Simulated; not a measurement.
Process, species as SMILES: CCC[C@H](C)O -> [CH2]CC[C@H](C)O + H atom (the C-H bond at the site shown breaks; other sites are not compared here)
Structures are relaxed separately at B3LYP-D3(BJ)/def2-TZVP, one conformer each, not searched for the lowest. Frequencies are from the program.

Wanted: bond dissociation energy (enthalpy at 298 K, with B3LYP-D3(BJ) rigid-rotor harmonic-oscillator terms), in kcal/mol. Cores are frozen in the correlated levels unless marked. Open shells are spin-unrestricted. No spin-orbit coupling. Non-relativistic. CBS marks a two-point X^-3 extrapolation of the correlation energy; Hartree-Fock from the larger set. The bracket is a focal-point correction in the basis named.

RI-MP2/CBS(cc-pVTZ,cc-pVQZ)+[CCSD(T)-MP2]/cc-pVTZ gives 102.0 kcal/mol.

Another calculation gave 99.2 kcal/mol. Which level was it?
A) r2SCANh/def2-TZVPD
B) B97M-V/def2-TZVPD
C) SVWN5/def2-TZVPD

B, B97M-V/def2-TZVPD. The others give 95.5 (r2SCANh), 108.8 (SVWN5) kcal/mol.
